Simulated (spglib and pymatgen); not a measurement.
```yaml
crystal:
  lattice:
    - [6.55914, 0.00000, 0.00000]
    - [0.00000, 3.99349, 0.00000]
    - [0.00000, 0.00000, 7.37538]
  atoms:
    - { symbol: Zr, position: [0.00884, 0.25000, 0.80378] }
    - { symbol: Zr, position: [0.99116, 0.75000, 0.19622] }
    - { symbol: Zr, position: [0.49116, 0.75000, 0.30378] }
    - { symbol: Zr, position: [0.50884, 0.25000, 0.69622] }
    - { symbol: Cu, position: [0.17364, 0.25000, 0.42140] }
    - { symbol: Cu, position: [0.82636, 0.75000, 0.57860] }
    - { symbol: Cu, position: [0.32636, 0.75000, 0.92140] }
    - { symbol: Cu, position: [0.67364, 0.25000, 0.07860] }
    - { symbol: Ge, position: [0.77883, 0.25000, 0.40093] }
    - { symbol: Ge, position: [0.22117, 0.75000, 0.59907] }
    - { symbol: Ge, position: [0.72117, 0.75000, 0.90093] }
    - { symbol: Ge, position: [0.27883, 0.25000, 0.09907] }
```

### Question
Give the reciprocal lattice vectors (with 2π) and the volume of the Brillouin zone.

### Answer
rows in 1/Å:
```
0.9579  0.0000  0.0000
0.0000  1.5734  0.0000
0.0000  0.0000  0.8519
```

Zone volume 1.284 Å⁻³.

### Question
Reduce the Γ-centred 4×6×3 Monkhorst–Pack mesh by symmetry and time reversal: how many points are left?

### Answer
24 of 72.

Structure: Materials Project mp-1103123, relaxed with DFT. Analysis: spglib and pymatgen, 0.01 Å.
